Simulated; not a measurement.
# How Sr2PH (model structure) absorbs and reflects light

Aim: the dielectric function of Sr2PH (model structure), and the optical constants that follow from it. The cell was made here by substitution or stacking, whether or not such a phase is known. It was built so: All Ba replaced by Sr and N replaced by P in the R-3m structure of Ba2HN.

Method: DFT, PBE, plane-wave PAW, default files, scalar-relativistic, independent-particle optical response without local fields.

### Step 1. Set-up

It takes space group R-3m (No. 166, trigonal). Conventional cell: a = 3.999 Å, b = 3.999 Å, c = 20.354 Å, α = 90.00°, β = 90.00°, γ = 120.00°. Nearest to Sr lie 3 P at 2.75 Å. Nearest to P lie 6 Sr at 2.75 Å. H has 6 Sr at 2.99 Å nearest. All Ba replaced by Sr and N replaced by P in the R-3m structure of Ba2HN. Farther neighbours are not listed.

### Step 2. Relaxation

Spectra hang on bond lengths, so the cell is first brought to its minimum.

This step: DFT, PBE, plane-wave PAW, default files, scalar-relativistic, relaxation.

Input file input.yaml:

```yaml
crystal:
  lattice:
    - [1.9993782, 1.15434154, 6.78477519]
    - [-1.9993782, 1.15434154, 6.78477519]
    - [0.0, -2.30868308, 6.78477519]
  atoms:
    - { symbol: Sr, position: [0.75996, 0.75996, 0.75996] }
    - { symbol: Sr, position: [0.24004, 0.24004, 0.24004] }
    - { symbol: P, position: [0.5, 0.5, 0.5] }
    - { symbol: H, position: [0.0, 0.0, 0.0] }
kpoints:
  mp_grid: { grid: [7, 7, 7] }
scf:
  occupations: { method: fermi_dirac, width: 0.05 }
hamiltonian:
  xc: pbe
  pseudopotentials: { kind: paw }
output:
  forces: true
  stress: true
relax:
  f_tol: 0.02
  max_steps: 50
  cell: {}
```

Launch:

```console
$ dft run input.yaml --threads 2 --pin off --max-ram 5120MiB --backend cpu --events-out ev --progress --plain --runs-dir out
```

Numbers of over 12 decimals in the logs are rounded to 6 here.

Output:

```text
basis.fft_grid_basis auto: the FFT boxes are laid along the combinations [[1, 0, -1], [0, 1, -1], [0, 0, 1]] of the cell's own vectors, 3.999, 3.999 and 7.167 Å long. The dense box has 27×27×48 points. Along the cell's own vectors, as sized, it would have 48×48×48, 3.16 times as many. Of the 12 symmetry operations that the crystal satisfies within crystal.symmetry.tolerance (time reversal apart; of a slab, those that [...]
Engine: dft, x86_64-unknown-linux-gnu
Pseudopotentials: kind: paw
Pseudopotential: Sr, paw, valence charge 10, recommended cutoff 420 eV (normal), Sr.paw
Pseudopotential: P, paw, valence charge 5, recommended cutoff 420 eV (normal), P.paw
Pseudopotential: H, paw, valence charge 1, recommended cutoff 420 eV (normal), H.paw
Functional definition: PBE
  parameter kappa = 0.804
  parameter beta = 0.066725
  exchange = pbe_x(kappa = kappa, mu = beta*pi^2/3)
  correlation = pbe_c(beta = beta)
Crystal: 4 atoms, lattice volume = 93.954 Å³
Basis set: ecut = 420 eV, 1829 PW (Γ), FFT grids on a1−a3, a2−a3, a3, exchange–correlation on 54×54×96 points (8 copies of the dense FFT grid, shifted against one another)
Bands: 17, of which v1, the nominal top of the filled ones, is band 13 counted from 1 (12 counted from 0)
Symmetry: 12 space group operations
Space group: R-3m (ITA 166), of the structure as read, at distance tolerance 4.5e-5 Å
k-points: 44 of 343
Non-local potential: Sr, projectors of the file, l = 0: 3, l = 1: 2, l = 2: 2
Non-local potential: P, projectors of the file, l = 0: 2, l = 1: 2, l = 2: 2
Non-local potential: H, projectors of the file, l = 0: 2, l = 1: 1
PAW form: soft (Blöchl's): semilocal exchange-correlation on the pseudo side does not see the compensation charge
PAW one-centre angular grid: Sr, 110 points (default); XC on 64 Gauss nodes
PAW one-centre angular grid: P, 110 points (default); XC on 64 Gauss nodes
PAW one-centre angular grid: H, 110 points (default); XC on 64 Gauss nodes
Initial density: superposition of atomic densities (neutral atoms: chi_scale 0, normalization atom), corrected by the library's trained network
Initial wavefunctions: pseudopotential atomic-orbital guess
Functional: x = pbe(κ = 0.804, μ = 0.219515), c = pbe(β = 0.066725)
SCF iter   1: F=—  HF=-7862.402041 eV  |F-HF|=—  |Δ(HF+E_count)|=         —  Δρ=1.60e-3  dr2=1.08e-2  ethr=1.77e-3  ⟨swp⟩=10.0  Hψ=5879  notcnv=0
preconditioner: auto → Resta (q_TF=auto, 2.202 Å⁻¹)  ε∞=2.8  [insulator: Δε(μ)=1.704 eV  Ē_g=13.333 eV  σ=0.050 eV  W_gap=1.00  n_scr=22 (ndim 8)  ℏωp=18.0 eV  f_vac=0.000  D(μ)=0.00/eV (n_scr^D=0)  ε∞_Penn≈2.8]
SCF iter   2: F=—  HF=-7862.399774 eV  |F-HF|=—  |Δ(HF+E_count)|=   2.27e-3  Δρ=1.03e-3  dr2=1.86e-3  ethr=4.16e-5  ⟨swp⟩=2.1  Hψ=1671  notcnv=0
SCF iter   3: F=—  HF=-7862.399861 eV  |F-HF|=—  |Δ(HF+E_count)|=   8.69e-5  Δρ=3.98e-4  dr2=3.25e-4  ethr=7.15e-6  ⟨swp⟩=2.2  Hψ=955  notcnv=0
SCF iter   4: F=—  HF=-7862.399921 eV  |F-HF|=—  |Δ(HF+E_count)|=   6.06e-5  Δρ=8.78e-5  dr2=7.31e-6  ethr=1.25e-6  ⟨swp⟩=2.7  Hψ=1154  notcnv=0
SCF iter   5: F=—  HF=-7862.399933 eV  |F-HF|=—  |Δ(HF+E_count)|=   1.21e-5  Δρ=2.20e-5  dr2=5.70e-7  ethr=2.81e-8  ⟨swp⟩=2.5  Hψ=1317  notcnv=0
SCF iter   6: F=-7862.399934 eV  HF=-7862.399934 eV  |F-HF|=5.96e-8  |Δ(HF+E_count)|=   1.49e-7  Δρ=6.20e-6  dr2=5.76e-8  ethr=3.85e-10  ⟨swp⟩=6.0  Hψ=3087  notcnv=0
SCF 1 converged in 6 iterations: F = -7862.399934 eV  dr2 = 5.76e-8
  greatest PAW one-centre occupation: 0.987 electrons in one spin orbital (limit 2), on the Sr atom at site 1 (counted from 0), in its partial waves of l = 0
relax step   1: F+E_penalty+E_count = -7862.39993360 eV  Δ(F+E_penalty+E_count) = +0.000e0 eV  max|allowed force component| = 2.137e0 eV/Å  Δτ_max = 0.0000 Å  P = +11.693 GPa  Ω = 93.954 Å³  (6 SCF iters, dr2 threshold 1.00e-7 eV, accepted)
Crystal: 4 atoms, lattice volume = 102.468 Å³
Basis set: ecut = 420 eV, 1985 PW (Γ), FFT grids on a1−a3, a2−a3, a3, exchange–correlation on 54×54×96 points (8 copies of the dense FFT grid, shifted against one another)
Initial density: handed on by an earlier stage of this run
Initial wavefunctions: those handed on with the density
iter 1 solved again at ethr=1.68e-3 eV; its pass at ethr=3.10e-3 eV (dr2=4.37e-1 eV) is discarded
SCF iter   1: F=—  HF=-7863.095968 eV  |F-HF|=—  |Δ(HF+E_count)|=         —  Δρ=1.31e-2  dr2=4.46e-1  ethr=1.68e-3  ⟨swp⟩=1.2  Hψ=7091  notcnv=0
preconditioner: auto → Kerker (q_TF=auto, 2.171 Å⁻¹)  [metal: Δε(μ)=0.095 eV  Ē_g=5.244 eV  σ=0.050 eV  W_gap=0.40  n_scr=22 (ndim 8)  ℏωp=11.6 eV  f_vac=0.000  D(μ)=0.90/eV (n_scr^D=2)]
SCF iter   2: F=—  HF=-7863.033367 eV  |F-HF|=—  |Δ(HF+E_count)|=   6.26e-2  Δρ=6.30e-3  dr2=9.87e-2  ethr=1.68e-3  ⟨swp⟩=1.9  Hψ=882  notcnv=0
preconditioner: auto → Resta (q_TF=auto, 2.171 Å⁻¹)  ε∞=5.6  [insulator: Δε(μ)=0.323 eV  Ē_g=5.384 eV  σ=0.050 eV  W_gap=0.92  n_scr=22 (ndim 8)  ℏωp=11.6 eV  f_vac=0.000  D(μ)=0.14/eV (n_scr^D=0)  ε∞_Penn≈5.6]
SCF iter   3: F=—  HF=-7863.016301 eV  |F-HF|=—  |Δ(HF+E_count)|=   1.71e-2  Δρ=1.54e-3  dr2=9.92e-3  ethr=3.80e-4  ⟨swp⟩=3.3  Hψ=1525  notcnv=0
SCF iter   4: F=—  HF=-7863.014796 eV  |F-HF|=—  |Δ(HF+E_count)|=   1.51e-3  Δρ=5.22e-4  dr2=3.88e-4  ethr=3.82e-5  ⟨swp⟩=2.9  Hψ=1372  notcnv=0
SCF iter   5: F=—  HF=-7863.014763 eV  |F-HF|=—  |Δ(HF+E_count)|=   3.28e-5  Δρ=1.07e-4  dr2=1.97e-5  ethr=1.49e-6  ⟨swp⟩=2.2  Hψ=1081  notcnv=0
SCF iter   6: F=—  HF=-7863.014773 eV  |F-HF|=—  |Δ(HF+E_count)|=   9.94e-6  Δρ=2.86e-5  dr2=1.18e-6  ethr=7.57e-8  ⟨swp⟩=2.3  Hψ=1220  notcnv=0
SCF iter   7: F=-7863.014774 eV  HF=-7863.014774 eV  |F-HF|=2.28e-8  |Δ(HF+E_count)|=   9.93e-7  Δρ=7.21e-6  dr2=1.38e-7  ethr=1.54e-9  ⟨swp⟩=5.6  Hψ=2865  notcnv=0
SCF 2 converged in 7 iterations: F = -7863.014774 eV  dr2 = 1.38e-7
relax step   2: F+E_penalty+E_count = -7863.01477400 eV  Δ(F+E_penalty+E_count) = -6.148e-1 eV  max|allowed force component| = 5.409e-1 eV/Å  Δτ_max = 0.1960 Å  P = +1.327 GPa  Ω = 102.468 Å³  energy of the carried Pulay correction = -1.288e-3 eV  (7 SCF iters, dr2 threshold 4.00e-7 eV, accepted)
Crystal: 4 atoms, lattice volume = 108.185 Å³
Basis set: ecut = 420 eV, 2117 PW (Γ), FFT grids on a1−a3, a2−a3, a3, exchange–correlation on 54×54×96 points (8 copies of the dense FFT grid, shifted against one another)
iter 1 solved again at ethr=8.93e-5 eV; its pass at ethr=3.10e-3 eV (dr2=2.32e-2 eV) is discarded
SCF iter   1: F=—  HF=-7863.200271 eV  |F-HF|=—  |Δ(HF+E_count)|=         —  Δρ=4.69e-3  dr2=2.40e-2  ethr=8.93e-5  ⟨swp⟩=2.1  Hψ=7296  notcnv=0
preconditioner: auto → Resta (q_TF=auto, 2.151 Å⁻¹)  ε∞=2.6  [insulator: Δε(μ)=1.506 eV  Ē_g=13.365 eV  σ=0.050 eV  W_gap=1.00  n_scr=22 (ndim 8)  ℏωp=16.7 eV  f_vac=0.000  D(μ)=0.00/eV (n_scr^D=0)  ε∞_Penn≈2.6]
SCF iter   2: F=—  HF=-7863.201072 eV  |F-HF|=—  |Δ(HF+E_count)|=   8.00e-4  Δρ=2.38e-3  dr2=4.78e-3  ethr=8.93e-5  ⟨swp⟩=3.2  Hψ=1355  notcnv=0
SCF iter   3: F=—  HF=-7863.203885 eV  |F-HF|=—  |Δ(HF+E_count)|=   2.81e-3  Δρ=7.93e-4  dr2=7.53e-4  ethr=1.84e-5  ⟨swp⟩=2.2  Hψ=997  notcnv=0
SCF iter   4: F=—  HF=-7863.204537 eV  |F-HF|=—  |Δ(HF+E_count)|=   6.52e-4  Δρ=1.48e-4  dr2=5.73e-5  ethr=2.90e-6  ⟨swp⟩=2.2  Hψ=991  notcnv=0
SCF iter   5: F=—  HF=-7863.204562 eV  |F-HF|=—  |Δ(HF+E_count)|=   2.50e-5  Δρ=3.49e-5  dr2=1.56e-6  ethr=2.21e-7  ⟨swp⟩=2.0  Hψ=970  notcnv=0
SCF iter   6: F=-7863.204563 eV  HF=-7863.204563 eV  |F-HF|=1.85e-8  |Δ(HF+E_count)|=   1.23e-6  Δρ=8.46e-6  dr2=1.14e-7  ethr=1.54e-9  ⟨swp⟩=6.0  Hψ=3267  notcnv=0
SCF 3 converged in 6 iterations: F = -7863.204563 eV  dr2 = 1.14e-7
relax step   3: F+E_penalty+E_count = -7863.20456330 eV  Δ(F+E_penalty+E_count) = -1.898e-1 eV  max|allowed force component| = 5.733e-2 eV/Å  Δτ_max = 0.0750 Å  P = +0.270 GPa  Ω = 108.185 Å³  energy of the carried Pulay correction = -2.092e-3 eV  (6 SCF iters, dr2 threshold 4.00e-7 eV, accepted)
[...]
relax step   4: F+E_penalty+E_count = -7863.21170182 eV  Δ(F+E_penalty+E_count) = -7.139e-3 eV  max|allowed force component| = 4.744e-2 eV/Å  Δτ_max = 0.0084 Å  P = +0.005 GPa  Ω = 108.349 Å³  energy of the carried Pulay correction = -2.115e-3 eV  (5 SCF iters, dr2 threshold 4.00e-7 eV, accepted)
[...]
relax step   5: F+E_penalty+E_count = -7863.21415662 eV  Δ(F+E_penalty+E_count) = -2.455e-3 eV  max|allowed force component| = 1.671e-2 eV/Å  Δτ_max = 0.0147 Å  P = -0.078 GPa  Ω = 107.770 Å³  energy of the carried Pulay correction = -2.036e-3 eV  (5 SCF iters, dr2 threshold 1.41e-7 eV, accepted)
[...]
relax step   6: F+E_penalty+E_count = -7863.21454939 eV  Δ(F+E_penalty+E_count) = -3.928e-4 eV  max|allowed force component| = 4.080e-3 eV/Å  Δτ_max = 0.0077 Å  P = +0.023 GPa  Ω = 107.124 Å³  energy of the carried Pulay correction = -1.947e-3 eV  (5 SCF iters, dr2 threshold 1.96e-8 eV, accepted)
[...]
relax step   7: F+E_penalty+E_count = -7863.21965356 eV  Δ(F+E_penalty+E_count) = -5.104e-3 eV  max|allowed force component| = 3.921e-3 eV/Å  Δτ_max = 0.0000 Å  P = +0.073 GPa  Ω = 107.124 Å³  stress off target by 1.04e-1 GPa  SCF on the basis re-selected at this cell (its energy is not comparable with the rows above)  (6 SCF iters)
[...]
relax step   8: F+E_penalty+E_count = -7863.21972982 eV  Δ(F+E_penalty+E_count) = -7.626e-5 eV  max|allowed force component| = 9.145e-4 eV/Å  Δτ_max = 0.0008 Å  P = -0.004 GPa  Ω = 107.275 Å³  energy of the carried Pulay correction = -2.007e-5 eV  (4 SCF iters, dr2 threshold 2.68e-8 eV, accepted)
iter 1 solved again at ethr=2.28e-6 eV; its pass at ethr=3.10e-3 eV (dr2=5.92e-4 eV) is discarded
SCF iter   1: F=—  HF=-7863.219739 eV  |F-HF|=—  |Δ(HF+E_count)|=         —  Δρ=2.16e-5  dr2=3.18e-8  ethr=2.28e-6  ⟨swp⟩=3.7  Hψ=8082  notcnv=0
eigensolver tolerance schedule: the retry pair's looser diagonalisation over-reported the residual by 18625.08 of it (diagonalisation noise at an unbounded share of the residual, at the tolerance the schedule requests for it); recorded, not acted on — ethr = c·dr2/N_el stays at c = 1.0e-1
preconditioner: auto → Resta (q_TF=auto, 2.154 Å⁻¹)  ε∞=2.6  [insulator: Δε(μ)=1.462 eV  Ē_g=13.330 eV  σ=0.050 eV  W_gap=1.00  n_scr=22 (ndim 8)  ℏωp=16.8 eV  f_vac=0.000  D(μ)=0.00/eV (n_scr^D=0)  ε∞_Penn≈2.6]
SCF iter   2: F=—  HF=-7863.219748 eV  |F-HF|=—  |Δ(HF+E_count)|=   8.31e-6  Δρ=1.10e-5  dr2=1.09e-8  ethr=1.22e-10  ⟨swp⟩=4.4  Hψ=2115  notcnv=0
SCF iter   3: F=—  HF=-7863.219750 eV  |F-HF|=—  |Δ(HF+E_count)|=   2.40e-6  Δρ=4.31e-6  dr2=2.61e-9  ethr=4.20e-11  ⟨swp⟩=2.5  Hψ=1145  notcnv=0
SCF iter   4: F=—  HF=-7863.219750 eV  |F-HF|=—  |Δ(HF+E_count)|=   4.19e-7  Δρ=4.49e-7  dr2=2.39e-10  ethr=1.01e-11  ⟨swp⟩=2.2  Hψ=1040  notcnv=0
SCF iter   5: F=—  HF=-7863.219750 eV  |F-HF|=—  |Δ(HF+E_count)|=  2.87e-10  Δρ=3.16e-7  dr2=7.34e-11  ethr=1.00e-12  ⟨swp⟩=2.1  Hψ=1006  notcnv=0
SCF iter   6: F=-7863.219750 eV  HF=-7863.219750 eV  |F-HF|=1.18e-11  |Δ(HF+E_count)|=   1.49e-9  Δρ=6.35e-8  dr2=3.02e-12  ethr=1.00e-12  ⟨swp⟩=5.5  Hψ=2749  notcnv=0
SCF 9 converged in 6 iterations: F = -7863.219750 eV  dr2 = 3.02e-12
relax step   9: F+E_penalty+E_count = -7863.21975036 eV  Δ(F+E_penalty+E_count) = -2.054e-5 eV  max|allowed force component| = 8.997e-4 eV/Å  Δτ_max = 0.0000 Å  P = -0.004 GPa  Ω = 107.275 Å³  stress off target by 7.85e-3 GPa  SCF on the basis re-selected at this cell (its energy is not comparable with the rows above)  (6 SCF iters)
basis re-selected at this cell: Δ(F+E_penalty+E_count) = -2.054e-5 eV, ΔP = +0.000 GPa vs the last step (what re-selecting the basis moved, of the pressure what is left beyond the Pulay correction that the steps carried, after the strain that the cell walked since its last selection, with what the two solves' SCF thresholds leave and, on support functions, any second-order correction that the steps lacked; it is no m [...]
SCF converged after 6 iterations
Free energy (F): -7863.219750 eV
Harris-Foulkes:  -7863.219750 eV  (|F-HF|=1.18e-11)
Internal energy: -7863.219750 eV  (E = F + TS)
E sigma→0 (E₀):  -7863.219750 eV
Entropy (-TS):   -0.000000 eV (-0.000 meV/atom)
Fermi energy:    6.149644 eV
--- Per-component energies (eV) ---
  E_band       = -220.507731
  E_kinetic    = 572.646717
  E_local      = -1507.652484  (includes V_loc(G=0)·N_el)
  E_nonlocal   = 439.141240
  E_hartree    = 380.578300
  E_xc         = -417.241859
  E_vxc        = -396.561083  (∫ρ·V_xc dr)
  E_paw        = -5959.042062  (= ΣΔE_a)
  E_vpaw       = -89.237707  (= ΣTr[D̂ρ^β])
  E_aug_tail   = -0.001048  (compensation charges beyond the density's cutoff)
  E_ewald      = -1371.648555
  E_smearing   = -0.000000  (= −TS)
  E_closure    = 0.000000  (closes the sum)
  Σ components = -7863.219750   (vs F -7863.219750, Δ=0.00e0)
--- Forces (eV/Å), atoms counted from 1 ---
  atom   1  Sr     0.00000000     0.00000000     0.00089969
  atom   2  Sr     0.00000000    -0.00000000    -0.00089969
  atom   3  P      0.00000000     0.00000000     0.00000000
  atom   4  H      0.00000000    -0.00000000     0.00000000
  max |Σ_I F_I| component: 3.47e-18 eV/Å
--- Stress (GPa, compression-positive) ---
       -0.002686       0.000000      -0.000000
        0.000000      -0.002686      -0.000000
       -0.000000      -0.000000      -0.007854
  P = ⅓ Tr σ = -0.0044 GPa (-0.044 kbar)
--- Relaxed structure (7 steps of the walk, 7 accepted, 2 SCFs on fresh bases) ---
  F+E_penalty+E_count = -7863.21975036 eV   max|allowed force component| = 8.997e-4 eV/Å   (the final SCF, on the basis selected at the relaxed cell)
  cell:  # Å, volume = 107.2754 Å³
    - [2.191398, 1.265204, 6.448622]
    - [-2.191398, 1.265204, 6.448622]
    - [0, -2.530409, 6.448622]
  atoms:
    - { symbol: Sr, position: [0.752466, 0.752466, 0.752466] }
    - { symbol: Sr, position: [0.247534, 0.247534, 0.247534] }
    - { symbol: P, position: [0.5, 0.5, 0.500000] }
    - { symbol: H, position: [7.031168204316317e-19, 7.031168204316315e-19, 7.031168204316316e-19] }
```

Wall time 22 s (2 threads of Intel Xeon Platinum 8488C (Sapphire Rapids), shared host); peak memory 0.43 GiB; 38 s of CPU time.

Step by step:

```tsv
step	energy less that of the first step (eV)	largest force component (eV/Å)	pressure (GPa)	volume (Å³)
1	0.0000	2.1367	11.69	93.95
2	-0.6148	0.5409	1.33	102.47
3	-0.8046	0.0573	0.27	108.18
4	-0.8118	0.0474	0.01	108.35
5	-0.8142	0.0167	-0.08	107.77
6	-0.8146	0.0041	0.02	107.12
7*	-0.8197	0.0039	0.07	107.12
8	-0.8198	0.0009	0.00	107.28
9*	-0.8198	0.0009	0.00	107.28
```

Relaxation steps marked * repeat the geometry before them on a plane-wave basis chosen anew for their cell, so energy and pressure can jump there.

The run keeps the 12 symmetry operations that it works with, so distortions that break them were not tested.

```tsv
conventional cell, symmetrised	before	after	change
a (Å)	3.999	4.383	+9.6 %
b (Å)	3.999	4.383	+9.6 %
c (Å)	20.354	19.346	-5.0 %
volume (Å³/atom)	23.49	26.82	+14.2 %
```

The atoms that moved most (Å, as changes of fractional coordinates times the final cell):

```tsv
atom	dx	dy	dz	length
Sr1	0.000	0.000	-0.145	0.145
Sr2	0.000	0.000	0.145	0.145
```

Final coordinates:

```xyz
4
Lattice="2.1914 1.2652 6.4486 -2.1914 1.2652 6.4486 0.0000 -2.5304 6.4486" Properties=species:S:1:pos:R:3 pbc="T T T"
Sr    0.0000    0.0000   14.5571
Sr    0.0000    0.0000    4.7888
P     0.0000    0.0000    9.6729
H     0.0000    0.0000    0.0000
```

The relaxation ends with a largest force component of 9.0e-4 eV/Å and a pressure of 0.00 GPa.

(Part 1 of 3 ends here.)

[Logs are printed without paths, hosts, clocks, repeated set-up lines and the standing remarks that a program may print on its own settings, such as how far it seeks lower states.]

[Hosts, paths, dates, database ids (printed as entryN), source tags and the programs' standing remarks are cut or masked in the printed files.]
